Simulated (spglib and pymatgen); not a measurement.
Simulated powder pattern, Cu Kα, λ = 1.54184 Å (kinematic, ideal powder, no thermal factors, no anomalous dispersion; the 14 strongest lines at most, above 1 %, up to 2θ = 90°):

```json
[
 {"2θ (°)": "19.67", "I/Imax (%)": "14"},
 {"2θ (°)": "29.82", "I/Imax (%)": "100"},
 {"2θ (°)": "29.86", "I/Imax (%)": "35"},
 {"2θ (°)": "29.95", "I/Imax (%)": "32"},
 {"2θ (°)": "30.57", "I/Imax (%)": "43"},
 {"2θ (°)": "31.52", "I/Imax (%)": "43"},
 {"2θ (°)": "33.78", "I/Imax (%)": "19"},
 {"2θ (°)": "36.97", "I/Imax (%)": "16"},
 {"2θ (°)": "43.38", "I/Imax (%)": "33"},
 {"2θ (°)": "45.62", "I/Imax (%)": "25"},
 {"2θ (°)": "48.32", "I/Imax (%)": "17"},
 {"2θ (°)": "55.49", "I/Imax (%)": "12"},
 {"2θ (°)": "55.92", "I/Imax (%)": "15"},
 {"2θ (°)": "61.67", "I/Imax (%)": "11"}
]
```

Q: Pick the candidate that matches the pattern.
A. Rb3MnBr5, I4/mcm (No. 140), a = b = 9.2576 Å, c = 15.1998 Å, α = β = γ = 90.00°
B. Tb7MnBr12, R-3, hexagonal axes (No. 148), a = b = 14.6507 Å, c = 10.2638 Å, α = β = 90.00°, γ = 120.00°
C. MnInBr3, Pnma (No. 62), a = 9.5423 Å, b = 3.9768 Å, c = 15.3626 Å, α = β = γ = 90.00°
D. Mn2In2O7, Fd-3m, origin choice 1 (No. 227), a = b = c = 9.7293 Å, α = β = γ = 90.00°

A: C, MnInBr3, Pnma (No. 62), a = 9.5423 Å, b = 3.9768 Å, c = 15.3626 Å, α = β = γ = 90.00°

Other candidates: Rb3MnBr5, DFT-relaxed, Materials Project mp-1209364; Mn2In2O7, DFT-relaxed, Materials Project mp-505751; Tb7MnBr12, DFT-relaxed, Materials Project mp-1189771.

Structure: Materials Project mp-28912, relaxed with DFT. By spglib and pymatgen, symprec 0.01 Å.
